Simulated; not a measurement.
Space group Fd-3m, origin choice 1 (No. 227); a = 8.618 Å, b = 8.618 Å, c = 8.618 Å, α = 90.00°, β = 90.00°, γ = 90.00°

```json
[
 {"atom": "Ca", "site": "8a", "symmetry": "-43m", "x": "0.0000", "y": "0.0000", "z": "0.0000"}
]
```

Task: Generate every atomic position in the conventional cell.

Result: 8 atoms, in fractional coordinates:

| atom | x | y | z |
|---|---|---|---|
| Ca | 0.0000 | 0.0000 | 0.0000 |
| Ca | 0.0000 | 0.5000 | 0.5000 |
| Ca | 0.2500 | 0.2500 | 0.2500 |
| Ca | 0.2500 | 0.7500 | 0.7500 |
| Ca | 0.5000 | 0.0000 | 0.5000 |
| Ca | 0.5000 | 0.5000 | 0.0000 |
| Ca | 0.7500 | 0.2500 | 0.7500 |
| Ca | 0.7500 | 0.7500 | 0.2500 |

Relaxed structure: PBE, not spin-polarised, no dispersion term. These elements were put into this structure type; it need not be a real phase. By spglib and pymatgen, symprec 0.01 Å.
